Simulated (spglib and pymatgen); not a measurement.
Ti$_{5}$Si$_{4}$: tetragonal, a = 6.6890 Å, b = 6.6890 Å, c = 12.1576 Å, α = 90.00°, β = 90.00°, γ = 90.00°.

**Question.** Compute d for (322) and (023) and their interplanar angle.

**Answer.** d(322) = 1.774 Å, d(023) = 2.579 Å, angle between normals 53.5°; both lie in the zone [2 -9 6].

**Question.** Compute d for (2 -1 0) and (-2 3 0) and their interplanar angle.

**Answer.** d(2 -1 0) = 2.991 Å, d(-2 3 0) = 1.855 Å, angle between normals 150.3°; both lie in the zone [001].

**Question.** Give the spacings of the planes (1 -2 3) and (-2 3 2) and the angle between them.

**Answer.** d(1 -2 3) = 2.407 Å, d(-2 3 2) = 1.774 Å, angle between normals 126.2°; both lie in the zone [-13 -8 -1].

Structure: Materials Project mp-505527, relaxed with DFT. (spglib and pymatgen; tolerance 0.01 Å.)
